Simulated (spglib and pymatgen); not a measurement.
## ZrCo$_{3}$B$_{2}$ in P6/mmm

Space group P6/mmm (No. 191); a = b = 4.8289 Å, c = 3.0139 Å, α = β = 90.00°, γ = 120.00°

```json
[
 {"atom": "Zr", "site": "1a", "symmetry": "6/mmm", "x": "0.0000", "y": "0.0000", "z": "0.0000"},
 {"atom": "Co", "site": "3g", "symmetry": "mmm", "x": "0.5000", "y": "0.5000", "z": "0.5000"},
 {"atom": "B", "site": "2c", "symmetry": "-6m2", "x": "0.3333", "y": "0.6667", "z": "0.0000"}
]
```

Q: Do the factor-group analysis of the Γ-point phonons.

A: Point group 6/mmm, 6 atoms in the primitive cell, 18 modes. Γ = B1g + E2g + 3A2u + B1u + B2u + 4E1u + E2u. Acoustic: A2u + E1u. IR active: 2A2u + 3E1u. Raman active: E2g. Silent: B1g + B1u + B2u + E2u. (Labels as in phonopy's character tables, standard setting.)

Coordinates from mp-10059 of the Materials Project (computed, not measured). By spglib and pymatgen, symprec 0.01 Å.
